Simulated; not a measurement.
DFT, PBE, plane waves, the program's default PAW files: MnH4(BrO)2, atoms displaced (from the phase in space group 12, mp-24129) (H4O2MnBr2), 9 atoms, spin-polarised from a ferromagnetic start (5 μB on Mn). Basis and mesh were picked for this test and aren't claimed converged.

| Quantity | Value |
|---|---|
| cell | 6.01, 6.01, 3.96 Å; 96.9, 96.9, 95.9° |
| distance to the nearest atom | 0.95 to 2.38 Å |
| task | single point |
| k mesh | 4×4×6 |
| hamiltonian.xc | pbe |
| kind of files | paw |
| scf.occupations.method | fermi_dirac |
| scf.occupations.width | 0.05 eV |
| output.forces | true |
| magnetization.spin_polarized | true |
| binding of workers (--pin) | off |
| k-point pools (--kpoint-pools) | 1 |
| memory maximum (--max-ram) | 8GiB |
| accuracy | medium (default) |
| basis.precision | auto (default) |
| basis.xc_grid | 2 (default) |
| scf.eigensolver.kind | auto (default) |
| scf.mixing.algorithm | auto (default) |
| scf.mixing.preconditioner | auto (default) |
| scf.convergence.dr2_threshold | 1e-07 (default) |
| scf.lower_state_search | light (default) |
| k-points after symmetry (for each spin) | 52 |
| bands at the start | 34 |
| electrons | 45 |
| plane waves at Γ | 2755 |
| cutoff (eV) | 420 |
| FFT grid | 45×45×27 |
| symmetry operations | 1 |

One run each. The counts of a restarted run leave out the earlier run.

All on 4 threads. Base settings, kept where nothing else is said: earlier_run = none (default) (scf.initial_density.chi_scale, scf.initial_density.normalization, checkpoint.read, checkpoint.density_extrapolation, kpoints.initial_grid not set). The settings tried:
- kpoints.initial_grid = auto
- checkpoint.read = first.ck, earlier_run = first_atom_moved_ang=0.1 orbitals_saved=false, checkpoint.density_extrapolation = none
- checkpoint.read = first.ck, earlier_run = first_atom_moved_ang=0.03 orbitals_saved=true, checkpoint.density_extrapolation = none
- scf.initial_density.chi_scale = 0, scf.initial_density.normalization = cell
- checkpoint.read = first.ck, earlier_run = first_atom_moved_ang=0.1 orbitals_saved=false
- checkpoint.read = first.ck, earlier_run = first_atom_moved_ang=0.1 orbitals_saved=false, checkpoint.density_extrapolation = follow_atoms
- checkpoint.read = first.ck, earlier_run = first_atom_moved_ang=0 orbitals_saved=false kpoints.mp_grid.grid=2×2×3
- checkpoint.read = first.ck, earlier_run = first_atom_moved_ang=0 orbitals_saved=false hamiltonian.xc=lda
- checkpoint.read = first.ck, earlier_run = first_atom_moved_ang=0 orbitals_saved=true scf.convergence.dr2_threshold=0.001
- scf.initial_density.chi_scale = 0.1
- checkpoint.read = first.ck, earlier_run = first_atom_moved_ang=0.03 orbitals_saved=false
- checkpoint.read = first.ck, earlier_run = first_atom_moved_ang=0.3 orbitals_saved=false
- the base settings
- checkpoint.read = first.ck, earlier_run = first_atom_moved_ang=0 orbitals_saved=false scf.convergence.dr2_threshold=0.001

**Question.** Predict which of these converge in the fewest SCF iterations (all cycles of the run, searches included).

**Answer.** Fewest SCF iterations (all cycles of the run, searches included), with those close behind: checkpoint.read = first.ck, earlier_run = first_atom_moved_ang=0 orbitals_saved=false scf.convergence.dr2_threshold=0.001 (4); checkpoint.read = first.ck, earlier_run = first_atom_moved_ang=0 orbitals_saved=true scf.convergence.dr2_threshold=0.001 (4); checkpoint.read = first.ck, earlier_run = first_atom_moved_ang=0 orbitals_saved=false kpoints.mp_grid.grid=2×2×3 (5); checkpoint.read = first.ck, earlier_run = first_atom_moved_ang=0.03 orbitals_saved=false (7); checkpoint.read = first.ck, earlier_run = first_atom_moved_ang=0.03 orbitals_saved=true, checkpoint.density_extrapolation = none (7). Most among those that reach the base run's result: kpoints.initial_grid = auto (18). All converged.

```json
[
 {"setting": "checkpoint.read = first.ck, earlier_run = first_atom_moved_ang=0 orbitals_saved=false scf.convergence.dr2_threshold=0.001", "SCF iterations (all cycles of the run, searches included)": "4", "applications of H to a band": "52973", "end": "converged"},
 {"setting": "checkpoint.read = first.ck, earlier_run = first_atom_moved_ang=0 orbitals_saved=true scf.convergence.dr2_threshold=0.001", "SCF iterations (all cycles of the run, searches included)": "4", "applications of H to a band": "37739", "end": "converged"},
 {"setting": "checkpoint.read = first.ck, earlier_run = first_atom_moved_ang=0 orbitals_saved=false kpoints.mp_grid.grid=2×2×3", "SCF iterations (all cycles of the run, searches included)": "5", "applications of H to a band": "55709", "end": "converged"},
 {"setting": "checkpoint.read = first.ck, earlier_run = first_atom_moved_ang=0.03 orbitals_saved=false", "SCF iterations (all cycles of the run, searches included)": "7", "applications of H to a band": "59958", "end": "converged"},
 {"setting": "checkpoint.read = first.ck, earlier_run = first_atom_moved_ang=0.03 orbitals_saved=true, checkpoint.density_extrapolation = none", "SCF iterations (all cycles of the run, searches included)": "7", "applications of H to a band": "55835", "end": "converged"},
 {"setting": "checkpoint.read = first.ck, earlier_run = first_atom_moved_ang=0.1 orbitals_saved=false", "SCF iterations (all cycles of the run, searches included)": "8", "applications of H to a band": "64826", "end": "converged"},
 {"setting": "checkpoint.read = first.ck, earlier_run = first_atom_moved_ang=0.1 orbitals_saved=false, checkpoint.density_extrapolation = follow_atoms", "SCF iterations (all cycles of the run, searches included)": "8", "applications of H to a band": "64867", "end": "converged"},
 {"setting": "checkpoint.read = first.ck, earlier_run = first_atom_moved_ang=0 orbitals_saved=false hamiltonian.xc=lda", "SCF iterations (all cycles of the run, searches included)": "8", "applications of H to a band": "64028", "end": "converged"},
 {"setting": "checkpoint.read = first.ck, earlier_run = first_atom_moved_ang=0.3 orbitals_saved=false", "SCF iterations (all cycles of the run, searches included)": "9", "applications of H to a band": "68484", "end": "converged"},
 {"setting": "checkpoint.read = first.ck, earlier_run = first_atom_moved_ang=0.1 orbitals_saved=false, checkpoint.density_extrapolation = none", "SCF iterations (all cycles of the run, searches included)": "10", "applications of H to a band": "100190", "end": "converged"},
 {"setting": "scf.initial_density.chi_scale = 0, scf.initial_density.normalization = cell", "SCF iterations (all cycles of the run, searches included)": "11", "applications of H to a band": "81973", "end": "converged"},
 {"setting": "the base settings", "SCF iterations (all cycles of the run, searches included)": "12", "applications of H to a band": "93758", "end": "converged"},
 {"setting": "scf.initial_density.chi_scale = 0.1", "SCF iterations (all cycles of the run, searches included)": "12", "applications of H to a band": "93758", "end": "converged"},
 {"setting": "kpoints.initial_grid = auto", "SCF iterations (all cycles of the run, searches included)": "18", "applications of H to a band": "74822", "end": "converged"}
]
```

Keys are those of the program.
